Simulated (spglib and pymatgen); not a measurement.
Space group P4₂/mnm (No. 136); a = b = 6.8975 Å, c = 3.5409 Å, α = β = γ = 90.00°

```json
[
 {"atom": "Zr", "site": "2b", "symmetry": "m.mm", "x": "0.0000", "y": "0.0000", "z": "0.5000"},
 {"atom": "Ni", "site": "8i", "symmetry": "m..", "x": "0.0839", "y": "0.3341", "z": "0.0000"},
 {"atom": "P", "site": "4g", "symmetry": "m.2m", "x": "0.2806", "y": "0.2806", "z": "0.5000"}
]
```

In the conventional cell, repeated periodically, the Zr atom at (0.0000, 0.0000, 0.5000) of the first cell is replaced by Sc; no atom relaxes.

Question: Give the symmetry of the changed crystal and its independent sites.

Answer: Orthorhombic, point group mmm (order 8, from 16), Pearson symbol oS28. Sites in one of the equivalent settings:

Space group Cmmm (No. 65); a = b = 9.754 Å, c = 3.541 Å, α = β = γ = 90.00°

```tsv
atom	site	symmetry	x	y	z
Sc	2d	mmm	0.5000	0.5000	0.5000
Zr	2b	mmm	0.0000	0.5000	0.0000
Ni	8p	..m	0.1251	0.2090	0.0000
Ni	8q	..m	0.2910	0.1251	0.5000
P	4g	2mm	0.2194	0.0000	0.0000
P	4j	m2m	0.5000	0.2194	0.5000
```

Structure: Materials Project mp-505598, relaxed with DFT. Worked out with spglib and pymatgen to 0.01 Å.
